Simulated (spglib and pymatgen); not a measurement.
```cif
data_Pb4S4
_chemical_formula_sum 'Pb4 S4'
_space_group_name_H-M_alt 'C2/m'
_space_group_IT_number 12
_space_group_name_Hall '-C 2y'
_cell_length_a 5.96772
_cell_length_b 5.96579
_cell_length_c 11.22175
_cell_angle_alpha 90.000
_cell_angle_beta 95.619
_cell_angle_gamma 90.000
loop_
_space_group_symop_operation_xyz
  'x, y, z'
  '-x, -y, -z'
  '-x, y, -z'
  'x, -y, z'
  'x+1/2, y+1/2, z'
  '-x+1/2, -y+1/2, -z'
  '-x+1/2, y+1/2, -z'
  'x+1/2, -y+1/2, z'
loop_
_atom_site_label
_atom_site_type_symbol
_atom_site_symmetry_multiplicity
_atom_site_Wyckoff_symbol
_atom_site_fract_x
_atom_site_fract_y
_atom_site_fract_z
_atom_site_occupancy
Pb1 Pb 4 i 0.22637 0.00000 0.37221 1
S1 S 4 i 0.27049 0.00000 0.61027 1
```

Question: How many optical modes are there at Γ, of which symmetry, and which show in IR and Raman spectra?

Answer: Point group 2/m, 4 atoms in the primitive cell, 12 modes. Γ = 4Ag + 2Bg + 2Au + 4Bu. Acoustic: Au + 2Bu. IR active: Au + 2Bu. Raman active: 4Ag + 2Bg. Silent: none. (Labels as in phonopy's character tables, standard setting.)

The structure is the DFT-relaxed one (GGA, GGA+U or r2SCAN) of Materials Project entry mp-727323. (spglib and pymatgen; tolerance 0.01 Å.)
